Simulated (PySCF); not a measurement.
Precursor series Nb Cl-OH. Gas-phase values, no solvent. One relaxed conformer stands for each flexible species; it need not be the lowest.

The HOMO from two functionals at the same geometries (BP86-D3(BJ)/def2-SVP), both in PySCF: PBE-D3(BJ)/def2-TZVP and TPSSh-D3(BJ)/def2-TZVP. 

```json
[
 {"species": "0 of 5 Cl replaced by OH ([Nb(Cl)5])", "PBE-D3(BJ)/def2-TZVP (eV)": "-7.85"},
 {"species": "2 of 5 Cl replaced by OH ([Nb(Cl)3(OH)2])", "PBE-D3(BJ)/def2-TZVP (eV)": "-7.39"},
 {"species": "3 of 5 Cl replaced by OH ([Nb(Cl)2(OH)3])", "PBE-D3(BJ)/def2-TZVP (eV)": "-7.06"},
 {"species": "4 of 5 Cl replaced by OH ([Nb(Cl)(OH)4])", "PBE-D3(BJ)/def2-TZVP (eV)": "-6.97"},
 {"species": "5 of 5 Cl replaced by OH", "PBE-D3(BJ)/def2-TZVP (eV)": "-6.93"}
]
```

Q: What does TPSSh-D3(BJ)/def2-TZVP give for each?

A: 
- 0 of 5 Cl replaced by OH ([Nb(Cl)5]): -8.51
- 2 of 5 Cl replaced by OH ([Nb(Cl)3(OH)2]): -8.09
- 3 of 5 Cl replaced by OH ([Nb(Cl)2(OH)3]): -7.75
- 4 of 5 Cl replaced by OH ([Nb(Cl)(OH)4]): -7.65
- 5 of 5 Cl replaced by OH: -7.68
Over these rows, drawn at random from the members with no instability flagged (it was tested for open shells, ions and some series alone), PBE minus TPSSh-D3(BJ): mean +0.69 eV, from +0.66 eV to +0.75 eV.
